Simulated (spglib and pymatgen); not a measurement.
# ZnCu₂SnS₄: one structure

An unreduced description of a crystal follows.

```cif
data_Cu4S8Sn2Zn2
_chemical_formula_sum 'Cu4 S8 Sn2 Zn2'
_space_group_name_H-M_alt 'P 1'
_space_group_IT_number 1
_cell_length_a 6.37473
_cell_length_b 7.72759
_cell_length_c 12.04519
_cell_angle_alpha 50.092
_cell_angle_beta 121.954
_cell_angle_gamma 90.000
loop_
_space_group_symop_operation_xyz
  'x, y, z'
loop_
_atom_site_label
_atom_site_type_symbol
_atom_site_fract_x
_atom_site_fract_y
_atom_site_fract_z
_atom_site_occupancy
Cu1 Cu 0.06659 0.43479 0.70054 1
Cu2 Cu 0.90629 0.09033 0.04024 1
Cu3 Cu 0.06659 0.93003 0.70054 1
Cu4 Cu 0.90629 0.59509 0.04024 1
S1 S 0.17295 0.19005 0.19290 1
S2 S 0.52778 0.61700 0.02535 1
S3 S 0.18817 0.69143 0.19152 1
S4 S 0.71786 0.42692 0.71543 1
S5 S 0.71786 0.90812 0.71543 1
S6 S 0.02793 0.33507 0.54788 1
S7 S 0.52778 0.09820 0.02535 1
S8 S 0.04591 0.83369 0.54926 1
Sn1 Sn 0.40906 0.34291 0.54004 1
Sn2 Sn 0.56976 0.18221 0.20074 1
Zn1 Zn 0.39908 0.85294 0.53001 1
Zn2 Zn 0.57984 0.67218 0.21077 1
```

Find the space group, the conventional cell and the occupied Wyckoff positions.

Orthorhombic, point group mm2, Pearson symbol oP16; the primitive cell holds 16 atoms. Sites, in one of the equivalent choices of origin:

Space group Pmn2₁ (No. 31); a = 7.7276 Å, b = 6.6883 Å, c = 6.3747 Å, α = 90.00°, β = 90.00°, γ = 90.00°

```json
[
 {"atom": "Zn", "site": "2a", "symmetry": "m..", "x": "0.0000", "y": "0.1596", "z": "0.0007"},
 {"atom": "Cu", "site": "4b", "symmetry": "1", "x": "0.2476", "y": "0.3302", "z": "0.4977"},
 {"atom": "Sn", "site": "2a", "symmetry": "m..", "x": "0.5000", "y": "0.1697", "z": "0.0007"},
 {"atom": "S", "site": "4b", "symmetry": "1", "x": "0.2406", "y": "0.3450", "z": "0.1341"},
 {"atom": "S", "site": "2a", "symmetry": "m..", "x": "0.0000", "y": "0.8225", "z": "0.1117"},
 {"atom": "S", "site": "2a", "symmetry": "m..", "x": "0.0000", "y": "0.1789", "z": "0.6283"}
]
```

The structure is the DFT-relaxed one (GGA, GGA+U or r2SCAN) of Materials Project entry mp-1190224. Analysis: spglib and pymatgen, 0.01 Å.
